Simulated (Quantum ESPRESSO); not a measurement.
## Rb$_{2}$TiCl$_{6}$ (Fm-3m) under strain

```
CELL_PARAMETERS angstrom
      0.00000     4.99644     4.99644
      4.99644     0.00000     4.99644
      4.99644     4.99644     0.00000
ATOMIC_POSITIONS crystal
  Rb 0.25000 0.25000 0.25000
  Rb 0.75000 0.75000 0.75000
  Ti 0.00000 0.00000 0.00000
  Cl 0.76470 0.76470 0.23530
  Cl 0.23530 0.23530 0.76470
  Cl 0.23530 0.76470 0.76470
  Cl 0.76470 0.23530 0.23530
  Cl 0.76470 0.23530 0.76470
  Cl 0.23530 0.76470 0.23530
```
The cell comes from the Materials Project (a computed structure). It is Rb2TiCl6 in Fm-3m; whether this form has been observed was not checked. Stability against distortions was not tested. The run has no spin polarisation.

Isotropic strain: all lattice vectors are scaled together, so the volume changes by about three times as much; fractional positions kept.

Method: field gradients by PBE PAW (JTH datasets; density from pw.x of a modified build of Quantum ESPRESSO, gradients reconstructed from it by a script), 25 Ha, k-mesh 4×4×4 through Γ. Values are those of the named site's first atom. Cores are frozen. Against all-electron runs on small test molecules, this scheme's |Vzz| missed by −3 to −9 % on Cl. Rb, Ti had no test against all-electron runs.

Unchanged cell: Vzz Cl (a.u.) = 0.738.

Question: How do these values move along the path (lattice scale factor: 0.98, 1.02)?

Answer: 
```
lattice scale factor  Vzz Cl (a.u.)
--------------------  -------------
0.98                          0.650
1                             0.738
1.02                          0.820
```
